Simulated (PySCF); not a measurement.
Gas-phase reaction: 4 H₃SiGeH₃ = 4 GeH₃ + H₂ + i-Si₄H₁₀

Computed with PySCF and rigid-rotor harmonic-oscillator thermochemistry at 1 bar. † marks an energy on the PBE0/def2-TZVP geometry and frequencies. MP2 freezes the core. Open shells (unrestricted): GeH₃ (multiplicity 2); the rest are closed-shell singlets. Ge: all electrons, no relativistic terms. GeH₃: computed as isolated molecules; such fragments, hydroxides, amides, oligomers or adducts are transient or little studied in the gas. MP2 isn't extrapolated to the basis-set limit.

ωB97X-V/def2-TZVP† gives ΔH°(298 K) = 608 kJ.

### Question
What do ωB97M-V/def2-TZVP†, r2SCAN/def2-TZVP†, MP2/def2-TZVPP† give?

### Answer
ωB97M-V/def2-TZVP†: 583 kJ; r2SCAN/def2-TZVP†: 552 kJ; MP2/def2-TZVPP†: 593 kJ. For scale, ΔH°(298 K) is 608 kJ at this level, 583 kJ at ωB97M-V/def2-TZVP†, and runs from 440 to 656 kJ over the 17 levels computed.
